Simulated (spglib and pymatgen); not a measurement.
Space group P6₃cm (No. 185); a = b = 5.903 Å, c = 11.574 Å, α = β = 90.00°, γ = 120.00°

```csv
atom,site,symmetry,x,y,z
Lu,4b,3..,0.3333,0.6667,0.2320
Lu,2a,3.m,0.0000,0.0000,0.2730
Ga,6c,..m,0.3339,0.3339,0.4988
O,6c,..m,0.3052,0.3052,0.6633
O,6c,..m,0.3614,0.3614,0.3357
O,4b,3..,0.3333,0.6667,0.0192
O,2a,3.m,0.0000,0.0000,0.4745
```

Do the factor-group analysis of the Γ-point phonons.

Point group 6mm, 30 atoms in the primitive cell, 90 modes. Γ = 10A1 + 5A2 + 5B1 + 10B2 + 15E1 + 15E2. Acoustic: A1 + E1. IR active: 9A1 + 14E1. Raman active: 9A1 + 14E1 + 15E2. Silent: 5A2 + 5B1 + 10B2. (Labels as in phonopy's character tables, standard setting.)

The structure is the DFT-relaxed one (GGA, GGA+U or r2SCAN) of Materials Project entry mp-768505. Analysis: spglib and pymatgen, 0.01 Å.
